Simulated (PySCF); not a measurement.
Gas-phase reaction: 2 SiI₂ + N ⇌ SiI₄ + SiN

Computed with PySCF (xtb for GFN2) and rigid-rotor harmonic-oscillator thermochemistry at 1 bar. † marks an energy on the PBE0/def2-TZVP geometry and frequencies; other levels use their own. Open shells (unrestricted): N (multiplicity 4), SiN (multiplicity 2); the rest are closed-shell singlets. GFN2 has no spin-polarisation term. B3LYP is the form with VWN-RPA correlation. I: scalar-relativistic def2 core potential, no spin-orbit coupling. The harmonic model lacks anharmonicity and excited electronic states, which grow with temperature; levels with a mode under 35 cm⁻¹ are left out. Soft modes under 120 cm⁻¹ make the harmonic entropy rough for SiI₂, SiI₄.

| level | ΔE electronic, kJ | ΔH°(298 K), kJ | ΔS°(298 K), J/K | ΔG°(1000 K), kJ |
|---|---|---|---|---|
| B3LYP/def2-TZVP† | -268 | -260 | -165 | -96 |
| GFN2-xTB | -661 | -651 | -162 | -490 |
| M06-2X/def2-TZVP† | -268 | -261 | -165 | -96 |
| PBE/def2-TZVP† | -312 | -304 | -165 | -140 |
| PBE0/def2-QZVP† | -281 | -274 | -165 | -110 |
| PBE0/def2-TZVP | -278 | -271 | -165 | -107 |
| r2SCAN/def2-TZVP† | -294 | -286 | -165 | -122 |
| LDA/def2-TZVP† | -380 | -373 | -165 | -209 |
| ωB97M-V/def2-TZVP† | -290 | -283 | -165 | -118 |
| ωB97X-V/def2-TZVP† | -310 | -303 | -165 | -138 |
ΔH° is lowest at GFN2-xTB and highest at B3LYP/def2-TZVP†. No reference value is set beside these.
